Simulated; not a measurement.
Gas-phase reaction 2 R1 → P1 + P2, each structure at its B3LYP-D3(BJ)/def2-TZVP stationary point, reached from a drawn start (curvature not checked).
P1: Cl4OW (SMILES [O]=[W]([Cl])([Cl])([Cl])[Cl]), charge 0, multiplicity 1.
R1, Cl3OW (SMILES [O]=[W]([Cl])([Cl])[Cl]) (charge 0, multiplicity 2, Z-matrix in Å and degrees):
```
W
O 1 1.6889
Cl 1 2.2715 2 117.58
Cl 1 2.2808 2 108.01 3 -128.00
Cl 1 2.2808 2 107.84 4 -104.23
```
P2, Cl2OW (SMILES [O]=[W]([Cl])[Cl]) (charge 0, multiplicity 3):
```xyz
4

W      0.13721    -0.00061    -0.00208
O      1.82498    -0.00831    -0.02878
Cl    -0.97218     2.00246     0.00883
Cl    -0.99011    -1.99353     0.02203
```

P less R. No zero-point or thermal terms; singlets are restricted closed shells; open shells are unrestricted; no spin–orbit coupling. The spin states of the d-block species are the ones drawn and need not be the lowest.

Run with an electronic-structure code (Gaussian orbitals). All values are computed, each at the level named. Elements past Kr take the def2 small-core potentials, without spin–orbit coupling.

Q: One of these levels gives 19.73 kcal/mol for the reaction energy. Which one is it?
(A) HF/def2-SVP
(B) B97M-V/def2-TZVPP
(C) B3LYP/def2-TZVPP
(D) r2SCAN/def2-TZVPP

A: C, B3LYP/def2-TZVPP. The others give 22.65 (HF/def2-SVP), 14.64 (r2SCAN/def2-TZVPP), 16.83 (B97M-V/def2-TZVPP)

The program is a quantum-chemistry and plane-wave code.
